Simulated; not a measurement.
DFT, PBE, plane waves, the program's default PAW files: SrCaI4, supercell, atoms displaced (from the phase in space group 10, mp-1101340) (CaSrI4), 6 atoms. Basis and mesh were picked for this test and aren't claimed converged.

```json
{
  "cell": "7.28, 4.66, 8.11 Å; 90, 90.2, 90°",
  "distance_to_the_nearest_atom": "3.13 to 3.23 Å",
  "task": "single point",
  "k mesh": "4×4×2",
  "hamiltonian.xc": "pbe",
  "kind_of_files": "paw",
  "scf.occupations.method": "fermi_dirac",
  "scf.occupations.width": "0.05 eV",
  "output.forces": "true",
  "binding of workers (--pin)": "off",
  "k-point pools (--kpoint-pools)": "1",
  "memory maximum (--max-ram)": "8GiB",
  "accuracy": "medium (default)",
  "basis.precision": "auto (default)",
  "basis.xc_grid": "2 (default)",
  "scf.mixing.algorithm": "auto (default)",
  "scf.mixing.preconditioner": "auto (default)",
  "scf.convergence.dr2_threshold": "2.75258e-07 (default)",
  "scf.lower_state_search": "light (default)",
  "k-points after symmetry": "20",
  "bands_at_the_start": "50",
  "electrons": "88",
  "plane waves at Γ": "5373",
  "cutoff (eV)": "420",
  "FFT grid": "50×32×60",
  "symmetry_operations": "1"
}
```

One run each.

All on 4 threads. Base settings, kept where nothing else is said: scf.eigensolver.kind = auto (default), scf.eigensolver.mixed_precision = false (default), scf.eigensolver.cushion = auto (default), scf.eigensolver.full_accuracy = false (default), scf.algorithm = auto (default) (scf.eigensolver.max_subspace_factor, scf.eigensolver.real_solve not set). The settings tried:
- scf.eigensolver.real_solve = false
- scf.algorithm = density_mixing
- the base settings
- scf.eigensolver.kind = davidson, scf.eigensolver.cushion = true
- scf.eigensolver.mixed_precision = true
- scf.eigensolver.kind = davidson
- scf.eigensolver.kind = davidson, scf.eigensolver.max_subspace_factor = 2
- scf.algorithm = direct_min
- scf.eigensolver.kind = davidson, scf.eigensolver.mixed_precision = true
- scf.eigensolver.kind = davidson, scf.eigensolver.max_subspace_factor = 6
- scf.eigensolver.full_accuracy = true

Predict which of these converge in the fewest applications of H to a band.

Fewest applications of H to a band, with those close behind: scf.eigensolver.real_solve = false (17654); the base settings (17699); scf.algorithm = density_mixing (17699). Most among those that reach the base run's result: scf.algorithm = direct_min (49144). All converged.

```tsv
setting	applications of H to a band	SCF iterations (all cycles of the run, searches included)	end
scf.eigensolver.real_solve = false	17654	7	converged
the base settings	17699	7	converged
scf.algorithm = density_mixing	17699	7	converged
scf.eigensolver.kind = davidson, scf.eigensolver.max_subspace_factor = 6	22387	6	converged
scf.eigensolver.kind = davidson, scf.eigensolver.mixed_precision = true	23057	6	converged
scf.eigensolver.mixed_precision = true	23057	6	converged
scf.eigensolver.kind = davidson	23302	6	converged
scf.eigensolver.kind = davidson, scf.eigensolver.cushion = true	24434	6	converged
scf.eigensolver.kind = davidson, scf.eigensolver.max_subspace_factor = 2	32178	8	converged
scf.eigensolver.full_accuracy = true	35618	6	converged
scf.algorithm = direct_min	49144	6	converged
```

An iteration's cost differs between solvers, so these counts don't give the time.

Keys are those of the program.
